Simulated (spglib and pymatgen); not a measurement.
Space group C2/m (No. 12); a = 6.370 Å, b = 8.922 Å, c = 5.183 Å, α = γ = 90.00°, β = 100.26°

```csv
atom,site,symmetry,x,y,z
Sc,4g,2,0.0000,0.3127,0.0000
Ti,4i,m,0.2550,0.0000,0.3950
O,8j,1,0.2286,0.1724,0.1996
O,4i,m,0.0677,0.5000,0.2687
O,2c,2/m,0.5000,0.5000,0.5000
```

Question: Which lines does a powder of this crystal give with neutron radiation (λ = 1.5401 Å)?

Answer: Simulated powder pattern, neutron, λ = 1.5401 Å (kinematic, ideal powder, no thermal factors, coherent scattering alone; the 30 strongest lines at most, above 1 %, up to 2θ = 90°):

```json
[
 {"2θ (°)": "17.27", "I/Imax (%)": "32", "hkl": "(110)"},
 {"2θ (°)": "17.37", "I/Imax (%)": "93", "hkl": "(001)"},
 {"2θ (°)": "19.88", "I/Imax (%)": "31", "hkl": "(020)"},
 {"2θ (°)": "26.35", "I/Imax (%)": "20", "hkl": "(111)"},
 {"2θ (°)": "26.51", "I/Imax (%)": "48", "hkl": "(021)"},
 {"2θ (°)": "28.45", "I/Imax (%)": "20", "hkl": "(200)"},
 {"2θ (°)": "39.02", "I/Imax (%)": "100", "hkl": "(131)"},
 {"2θ (°)": "41.43", "I/Imax (%)": "38", "hkl": "(-2 0 2)"},
 {"2θ (°)": "41.61", "I/Imax (%)": "38", "hkl": "(221)"},
 {"2θ (°)": "44.97", "I/Imax (%)": "35", "hkl": "(-3 1 1)"},
 {"2θ (°)": "46.35", "I/Imax (%)": "33", "hkl": "(-2 2 2)"},
 {"2θ (°)": "47.17", "I/Imax (%)": "40", "hkl": "(-1 3 2)"},
 {"2θ (°)": "49.91", "I/Imax (%)": "25", "hkl": "(202)"},
 {"2θ (°)": "50.14", "I/Imax (%)": "23", "hkl": "(240)"},
 {"2θ (°)": "51.17", "I/Imax (%)": "61", "hkl": "(132)"},
 {"2θ (°)": "53.54", "I/Imax (%)": "29", "hkl": "(330)"},
 {"2θ (°)": "53.96", "I/Imax (%)": "29", "hkl": "(-3 3 1)"},
 {"2θ (°)": "54.25", "I/Imax (%)": "20", "hkl": "(-1 1 3)"},
 {"2θ (°)": "57.41", "I/Imax (%)": "23", "hkl": "(151)"},
 {"2θ (°)": "58.86", "I/Imax (%)": "19", "hkl": "(400)"},
 {"2θ (°)": "60.58", "I/Imax (%)": "23", "hkl": "(-3 3 2)"},
 {"2θ (°)": "60.74", "I/Imax (%)": "24", "hkl": "(-2 2 3)"},
 {"2θ (°)": "62.38", "I/Imax (%)": "26", "hkl": "(060)"},
 {"2θ (°)": "67.07", "I/Imax (%)": "26", "hkl": "(203)"},
 {"2θ (°)": "68.96", "I/Imax (%)": "26", "hkl": "(421)"},
 {"2θ (°)": "69.52", "I/Imax (%)": "42", "hkl": "(-3 5 1)"},
 {"2θ (°)": "74.30", "I/Imax (%)": "24", "hkl": "(004)+(351)"},
 {"2θ (°)": "76.90", "I/Imax (%)": "30", "hkl": "(-1 5 3)"},
 {"2θ (°)": "77.68", "I/Imax (%)": "20", "hkl": "(-2 6 2)"},
 {"2θ (°)": "80.84", "I/Imax (%)": "24", "hkl": "(-1 3 4)"}
]
```

Structure: Materials Project mp-753802, relaxed with DFT. Worked out with spglib and pymatgen to 0.01 Å.
